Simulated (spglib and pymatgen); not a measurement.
```yaml
crystal:
  lattice:
    - [4.31728, 2.49258, 4.15513]
    - [-4.31728, 2.49258, 4.15513]
    - [0.00000, -4.98517, 4.15513]
  atoms:
    - { symbol: Ho, position: [0.65819, 0.65819, 0.65819] }
    - { symbol: Ho, position: [0.34181, 0.34181, 0.34181] }
    - { symbol: Fe, position: [0.00000, 0.50000, 0.00000] }
    - { symbol: Fe, position: [0.00000, 0.00000, 0.50000] }
    - { symbol: Fe, position: [0.50000, 0.00000, 0.00000] }
    - { symbol: Fe, position: [0.28384, 0.00000, 0.71616] }
    - { symbol: Fe, position: [0.71616, 0.00000, 0.28384] }
    - { symbol: Fe, position: [0.71616, 0.28384, 0.00000] }
    - { symbol: Fe, position: [0.28384, 0.71616, 0.00000] }
    - { symbol: Fe, position: [0.00000, 0.71616, 0.28384] }
    - { symbol: Fe, position: [0.00000, 0.28384, 0.71616] }
    - { symbol: Fe, position: [0.85383, 0.34295, 0.34294] }
    - { symbol: Fe, position: [0.14617, 0.65705, 0.65706] }
    - { symbol: Fe, position: [0.34294, 0.85383, 0.34294] }
    - { symbol: Fe, position: [0.65705, 0.14617, 0.65705] }
    - { symbol: Fe, position: [0.34294, 0.34294, 0.85383] }
    - { symbol: Fe, position: [0.65705, 0.65705, 0.14617] }
    - { symbol: Fe, position: [0.90461, 0.90461, 0.90461] }
    - { symbol: Fe, position: [0.09539, 0.09539, 0.09539] }
    - { symbol: C, position: [0.50000, 0.00000, 0.50000] }
    - { symbol: C, position: [0.50000, 0.50000, 0.00000] }
    - { symbol: C, position: [0.00000, 0.50000, 0.50000] }
```

Q: Give it as an XYZ file.

A: 
```xyz
22
Lattice="4.3173 2.4926 4.1551 -4.3173 2.4926 4.1551 0.0000 -4.9852 4.1551" Properties=species:S:1:pos:R:3 pbc="T T T"
Ho     0.0000     0.0000     8.2046
Ho     0.0000     0.0000     4.2608
Fe     2.1586     3.7389     6.2327
Fe     0.0000    -2.4926     2.0776
Fe    -2.1586    -1.2463    10.3878
Fe    -3.0919    -0.3701     8.3103
Fe    -1.2254     2.8627     8.3103
Fe     1.8664     2.4926     4.1551
Fe    -1.8664     2.4926     4.1551
Fe     1.2254     2.8627     8.3103
Fe     3.0919    -0.3701     8.3103
Fe     2.2056     1.2734     6.3977
Fe    -2.2056    -1.2734     6.0676
Fe    -2.2056     1.2734     6.3977
Fe     2.2056    -1.2734     6.0676
Fe     0.0000    -2.5468     6.3977
Fe     0.0000     2.5468     6.0676
Fe     0.0000     0.0000    11.2763
Fe     0.0000     0.0000     1.1891
C     -2.1586     1.2463     8.3103
C      0.0000     2.4926     4.1551
C      2.1586     1.2463     8.3103
```

Coordinates from mp-1190608 of the Materials Project (computed, not measured). (spglib and pymatgen; tolerance 0.01 Å.)
